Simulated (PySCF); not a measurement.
Gas-phase reaction: GeBr2 + 6 Cl ⇌ GeCl4 + 2 BrCl

Energies from PySCF (xtb for GFN2), thermal terms from the rigid-rotor harmonic-oscillator model, ideal gas at 1 bar. † marks an energy on the PBE0/def2-TZVP geometry and frequencies; other levels use their own. Open shells (unrestricted): Cl (multiplicity 2); the rest are closed-shell singlets. GFN2 has no spin-polarisation term. Spin-orbit splitting is ignored; it lowers the true energy and changes the entropy of Cl. Br, Ge: all electrons, no relativistic terms.

PBE0/def2-TZVP gives ΔH°(298 K) = -1142 kJ.

Question: What do BLYP/def2-TZVP†, HF/def2-TZVP†, GFN2-xTB give?

Answer: BLYP/def2-TZVP†: -1046 kJ; HF/def2-TZVP†: -659 kJ; GFN2-xTB: -1172 kJ. For scale, ΔH°(298 K) is -1142 kJ at this level, -1162 kJ at ωB97M-V/def2-TZVP†, and runs from -1437 to -564 kJ over the 20 levels computed († marks an energy on the PBE0/def2-TZVP geometry).
